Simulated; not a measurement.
An input for the program (BaTiO3 (Barioperovskite)):

```yaml
crystal:
  lattice:
    - [3.9855, 0.0, 0.0]
    - [0.0, 2.8369, 2.84515]
    - [0.0, -2.8369, 2.84515]
  atoms:
    - { symbol: Ba, position: [0.0, 0.0, 0.0] }
    - { symbol: Ti, position: [0.5, 0.5124, 0.5124] }
    - { symbol: O, position: [0.0, 0.4874, 0.4874] }
    - { symbol: O, position: [0.5, 0.50524, 0.99184] }
    - { symbol: O, position: [0.5, 0.99184, 0.50524] }
kpoints:
  mp_grid: { grid: [10, 10, 10] }
hamiltonian:
  xc: lda
  pseudopotentials: { kind: paw, paw: { folder: soft_1 }, xc_functional: pbe }
scf:
  occupations: { method: fixed }
gw:
  n_empty_bands: 44
  ecut_chi: 110
  qp_bands: [v1, c1]
  qp_kpoints: []
  bse:
    transition_bands: [v3, c3]
    qp_source: scissors
    spin: singlet
    broadening: 0.05
    e_max: 6
    de: 0.05
    n_excitons: 8
    scissors: 1.688
```

```sh
dft run input.yaml --threads 4 --pin off --max-ram 138240MiB --backend cuda --events-out ev --progress --plain --runs-dir out --devices 1 --max-vram 26GiB
```

Question: How long will it take on 1 × NVIDIA H100 80GB HBM3 (shared by 3 runs) with 4 threads of AMD EPYC 7R13 (Zen 3), shared host, and how much memory?

It took 4.4 min; on shared hardware allow 2.2 min to 8.8 min. Peak host memory was 3.0 GiB. The sizes that set the cost: 1249 plane waves a state, 186 irreducible k points, 64 bands summed, 171 plane waves in the screening, 9000 rows in the electron-hole matrix and 9 SCF cycles.

The kernel grows as the square of the matrix size, and full diagonalisation as its cube.

[Paths, hosts, dates, memory and timing lines, banners, echoed tables and standing remarks are left out of the program output.]

[Logs are printed without paths, hosts, clocks, repeated set-up lines and the standing remarks that a program may print on its own settings, such as how far it seeks lower states.]

[Runs of the session that timed out or met a known fault of the program may be left out.]

[Cells called generated may have been cut or substituted from an entry of the Crystallography Open Database or the Materials Project.]

[Hosts, paths, dates, database ids (printed as entryN), source tags and the programs' standing remarks are cut or masked in the printed files.]
